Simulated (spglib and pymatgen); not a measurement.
## RbNiCl3: a form to analyse

A powder of RbNiCl3 is hexagonal.

Simulated powder pattern, Cu Kα, λ = 1.54184 Å (kinematic, ideal powder, no thermal factors, no anomalous dispersion; the 18 strongest lines at most, above 1 %, up to 2θ = 90°):

```json
[
 {"2θ (°)": "14.67", "I/Imax (%)": "34"},
 {"2θ (°)": "21.07", "I/Imax (%)": "25"},
 {"2θ (°)": "25.55", "I/Imax (%)": "48"},
 {"2θ (°)": "30.35", "I/Imax (%)": "13"},
 {"2θ (°)": "33.35", "I/Imax (%)": "100"},
 {"2θ (°)": "33.87", "I/Imax (%)": "24"},
 {"2θ (°)": "42.90", "I/Imax (%)": "44"},
 {"2θ (°)": "45.04", "I/Imax (%)": "10"},
 {"2θ (°)": "50.60", "I/Imax (%)": "24"},
 {"2θ (°)": "52.49", "I/Imax (%)": "29"},
 {"2θ (°)": "55.86", "I/Imax (%)": "20"},
 {"2θ (°)": "61.85", "I/Imax (%)": "7.8"},
 {"2θ (°)": "63.63", "I/Imax (%)": "13"},
 {"2θ (°)": "63.95", "I/Imax (%)": "7.7"},
 {"2θ (°)": "70.04", "I/Imax (%)": "9.1"},
 {"2θ (°)": "80.21", "I/Imax (%)": "6.6"},
 {"2θ (°)": "86.53", "I/Imax (%)": "13"},
 {"2θ (°)": "86.96", "I/Imax (%)": "11"}
]
```

Question: Assign Miller indices and find the cell.

Answer: Centring P, a = b = 6.973 Å, c = 5.890 Å, α = β = 90.00°, γ = 120.00°. Lines: 14.67° (1 0 -1 0), 21.07° (1 0 -1 1), 25.55° (1 1 -2 0), 30.35° (0002), 33.35° (2 0 -2 1), 33.87° (1 0 -1 2), 42.90° (2 0 -2 2), 45.04° (3 0 -3 0), 50.60° (2 1 -3 2), 52.49° (2 2 -4 0), 55.86° (2 0 -2 3), 61.85° (2 2 -4 2), 63.63° (4 0 -4 1), 63.95° (3 1 -4 2), 70.04° (4 0 -4 2), 80.21° (4 0 -4 3), 86.53° (2 2 -4 4), 86.96° (4 2 -6 1). The structure behind the pattern has space group P6₃/mmc (No. 194); the lines alone need not fix it.

The structure is the DFT-relaxed one (GGA, GGA+U or r2SCAN) of Materials Project entry mp-23486. (spglib and pymatgen; tolerance 0.01 Å.)
